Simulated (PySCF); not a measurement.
Gas-phase reaction: WOF4 + HF ⇌ WF5OH

Energies from PySCF (xtb for GFN2), thermal terms from the rigid-rotor harmonic-oscillator model, ideal gas at 1 bar. † marks an energy on the PBE0/def2-TZVP geometry and frequencies; other levels use their own. CCSD(T) freezes the core. All species are closed-shell singlets. W: scalar-relativistic def2 core potential, no spin-orbit coupling. WF5OH: computed as isolated molecules; such fragments, hydroxides, amides, oligomers or adducts are transient or little studied in the gas. CCSD(T) isn't extrapolated to the basis-set limit. The harmonic model lacks anharmonicity and excited electronic states, which grow with temperature; levels with a mode under 35 cm⁻¹ are left out. Soft modes under 120 cm⁻¹ make the harmonic entropy rough for WOF4, WF5OH. Warning, large T1 diagnostic: WF5OH, WOF4 (CCSD(T)/def2-SVP†). Warning, point group unlike the PBE0 one: WF5OH (GFN2-xTB).

ΔH° and ΔS° at 298 K: CCSD(T)/def2-SVP† -29 kJ, -118 J/K; GFN2-xTB -388 kJ, -129 J/K; HF/def2-TZVP† -35 kJ, -118 J/K; M06-2X/def2-TZVP† -36 kJ, -118 J/K.

Question: With the heat capacities included, give log10 K (1 bar) at 600, 1600, 1800, 2000, 2500 K from CCSD(T)/def2-SVP†, GFN2-xTB, HF/def2-TZVP†, M06-2X/def2-TZVP†.

Answer: 
```json
[
 {"T (K)": "600", "CCSD(T)/def2-SVP†": "-3.5", "GFN2-xTB": "27.2", "HF/def2-TZVP†": "-3.0", "M06-2X/def2-TZVP†": "-2.9"},
 {"T (K)": "1600", "CCSD(T)/def2-SVP†": "-4.8", "GFN2-xTB": "6.5", "HF/def2-TZVP†": "-4.6", "M06-2X/def2-TZVP†": "-4.5"},
 {"T (K)": "1800", "CCSD(T)/def2-SVP†": "-4.8", "GFN2-xTB": "5.1", "HF/def2-TZVP†": "-4.6", "M06-2X/def2-TZVP†": "-4.6"},
 {"T (K)": "2000", "CCSD(T)/def2-SVP†": "-4.8", "GFN2-xTB": "4.0", "HF/def2-TZVP†": "-4.7", "M06-2X/def2-TZVP†": "-4.6"},
 {"T (K)": "2500", "CCSD(T)/def2-SVP†": "-4.9", "GFN2-xTB": "2.1", "HF/def2-TZVP†": "-4.7", "M06-2X/def2-TZVP†": "-4.7"}
]
```
